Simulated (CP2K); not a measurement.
**Worked example: self-consistent single point of a (001) slab of SiOs (parent structure as set up here; 4 atoms in the cell) in CP2K**

Computed with revPBE, GPW, DZVP-MOLOPT-SR-GTH basis, GTH-PBE potentials (GTH_POTENTIALS) run with CP2K.

The input file:

```
&GLOBAL
  PROJECT run
  RUN_TYPE ENERGY_FORCE
  PRINT_LEVEL LOW
&END GLOBAL
&FORCE_EVAL
  METHOD Quickstep
  STRESS_TENSOR ANALYTICAL
  &DFT
    BASIS_SET_FILE_NAME BASIS_MOLOPT
    POTENTIAL_FILE_NAME GTH_POTENTIALS
    &QS
      METHOD GPW
      EPS_DEFAULT 1E-10
    &END QS
    &MGRID
      CUTOFF 500
      REL_CUTOFF 50
      NGRIDS 5
    &END MGRID
    &SCF
      SCF_GUESS ATOMIC
      EPS_SCF 1E-7
      MAX_SCF 100
      ADDED_MOS 8
      &DIAGONALIZATION
        ALGORITHM STANDARD
      &END DIAGONALIZATION
      &MIXING
        METHOD BROYDEN_MIXING
        ALPHA 0.2
        NBUFFER 12
      &END MIXING
      &SMEAR ON
        METHOD MARZARI_VANDERBILT
        SIGMA [eV] 0.05
      &END SMEAR
    &END SCF
    &KPOINTS
      SCHEME MONKHORST-PACK 7 7 1
    &END KPOINTS
    &XC
      &XC_FUNCTIONAL
        &PBE
          PARAMETRIZATION REVPBE
        &END PBE
      &END XC_FUNCTIONAL
    &END XC
    &PRINT
      &MO
        EIGENVALUES T
        OCCUPATION_NUMBERS T
        NDIGITS 8
        FILENAME mo
        &EACH
          QS_SCF 0
        &END EACH
        ADD_LAST NUMERIC
      &END MO
      &MULLIKEN OFF
      &END MULLIKEN
    &END PRINT
  &END DFT
  &SUBSYS
    &CELL
      A 3.02457800 0.00000000 0.00000000
      B 0.00000000 3.02457800 0.00000000
      C 0.00000000 0.00000000 16.53690000
      PERIODIC XYZ
    &END CELL
    &COORD
      SCALED
      Si       0.50000000     0.50000000     0.36282500
      Si       0.50000000     0.50000000     0.54572500
      Os       0.00000000     0.00000000     0.45427500
      Os       0.00000000     0.00000000     0.63717500
    &END COORD
    &KIND Si
      BASIS_SET DZVP-MOLOPT-SR-GTH-q4
      POTENTIAL GTH-PBE-q4
    &END KIND
    &KIND Os
      BASIS_SET DZVP-MOLOPT-SR-GTH-q16
      POTENTIAL GTH-PBE-q16
    &END KIND
  &END SUBSYS
  &PRINT
    &FORCES ON
    &END FORCES
    &STRESS_TENSOR ON
    &END STRESS_TENSOR
  &END PRINT
&END FORCE_EVAL
```

Log, with long lists cut:

```
 GLOBAL| Method name                                                        CP2K
 GLOBAL| Project name                                                        run
 GLOBAL| Run type                                                   ENERGY_FORCE

 TOTAL NUMBERS AND MAXIMUM NUMBERS

  Total number of            - Atomic kinds:                                   2
                             - Atoms:                                          4
                             - Shell sets:                                     4
                             - Shells:                                        26
                             - Primitive Cartesian functions:                 20
                             - Cartesian basis functions:                     90
                             - Spherical basis functions:                     78

  Maximum angular momentum of- Orbital basis functions:                        3
                             - Local part of the GTH pseudopotential:          2
                             - Non-local part of the GTH pseudopotential:      4

 SCF PARAMETERS         Density guess:                                    ATOMIC
                        max_scf:                                             100
                        max_diis:                                              4
                        eps_scf:                                        1.00E-07
                        eps_diis:                                       1.00E-01
                        eps_eigval:                                     1.00E-05
                        level_shift [a.u.]:                             0.000000
                        added MOs                                         8    0
                        Mixing method:                            BROYDEN_MIXING
                                                charge density mixing in g-space
                        Smear method:                         MARZARI_VANDERBILT
                        Smearing width (sigma) [a.u.]:                  1.84E-03
                        Accuracy threshold:                             1.00E-10
                        No outer SCF

 Extrapolation method: initial_guess

 Number of electrons:                                                         40
 Number of occupied orbitals:                                                 20
 Number of molecular orbitals:                                                28

 Number of orbital functions:                                                 78
 Number of independent orbital functions:                                     78

 SCF WAVEFUNCTION OPTIMIZATION

  Step     Update method      Time    Convergence         Total energy    Change
     1 NoMix/Diag. 0.20E+00      -     1.21082051      -192.1982210140 -1.92E+02
     2 Broy./Diag. 0.20E+00      -     0.16277249      -191.3290064145  8.69E-01
     3 Broy./Diag. 0.20E+00      -     0.12597542      -192.0711420352 -7.42E-01
     4 Broy./Diag. 0.20E+00      -     0.10099668      -191.7517787103  3.19E-01
     5 Broy./Diag. 0.20E+00      -     0.01999348      -191.6435254467  1.08E-01
     6 Broy./Diag. 0.20E+00      -     0.01755562      -191.5042018129  1.39E-01
     7 Broy./Diag. 0.20E+00      -     0.01450822      -191.3767652450  1.27E-01
   [... 16 lines left out ...]
    24 Broy./Diag. 0.20E+00      -     0.00000211      -191.4328451727 -8.85E-06
    25 Broy./Diag. 0.20E+00      -     0.00000103      -191.4328468839 -1.71E-06
    26 Broy./Diag. 0.20E+00      -     0.00000017      -191.4328459417  9.42E-07
    27 Broy./Diag. 0.20E+00      -     0.00000032      -191.4328498791 -3.94E-06
    28 Broy./Diag. 0.20E+00      -     0.00000005      -191.4328515499 -1.67E-06

  *** SCF run converged in    28 steps ***

  Electronic density on regular grids:        -40.0000000001       -0.0000000001
  Core density on regular grids:               39.9999999961       -0.0000000039
  Total charge density on r-space grids:       -0.0000000040
  Total charge density g-space grids:          -0.0000000040

  Overlap energy of the core charge distribution:               0.00000000005889
  Self energy of the core charge distribution:               -298.27085675671589
  Core Hamiltonian energy:                                     65.11953137215977
  Hartree energy:                                              63.24918364218750
  Exchange-correlation energy:                                -21.53048599952323
  Smearing free energy correction:                             -0.00022380809827
  Fermi energy:                                                 0.08075435880869

  Total energy:                                              -191.43285154991716

 ENERGY| Total FORCE_EVAL ( QS ) energy [hartree]           -191.432850990708062

 FORCES| Atomic forces [hartree/bohr]
 FORCES|   Atom     x               y               z               |f|
 FORCES|      1 -2.00344582E-14 -2.28178106E-14  2.04298985E-02   2.04298985E-02
 FORCES|      2 -1.84671626E-12 -1.84848355E-12  2.39290640E-02   2.39290640E-02
 FORCES|      3 -3.22003472E-10 -3.21998260E-10  1.32292116E-03   1.32292116E-03
 FORCES|      4 -2.75922931E-10 -2.75925001E-10 -4.56034728E-02   4.56034728E-02
 FORCES| Sum    -5.99793153E-10 -5.99794562E-10  7.84107994E-05
 FORCES| Total atomic force                                       7.84107994E-05

 STRESS| Analytical stress tensor [bar]
 STRESS|                        x                   y                   z
 STRESS|      x       -9.51653414152E+04  -7.02167567945E-05  -1.71408093221E-05
 STRESS|      y       -7.02167567945E-05  -9.51652361125E+04  -1.71512190549E-05
 STRESS|      z       -1.71408093221E-05  -1.71512190549E-05  -7.23109872901E+04
 STRESS| 1/3 Trace                                            -8.75471882726E+04
```

The run converged in 28 iterations.

The starting cell was generated: these elements placed on a structure prototype, without a prior relaxation; it need not be a known phase or ordering of this composition. The slab is cut from that crystal, and its faces are unrelaxed. Spin polarisation is off. The two faces of this cut differ, and no dipole correction was used. Values carry the incompleteness of an atom-centred basis. The potentials were made for another functional than the one used. Forces in this geometry exceed 1 eV/Å.

Cost on one core of a shared machine: roughly 40 s.
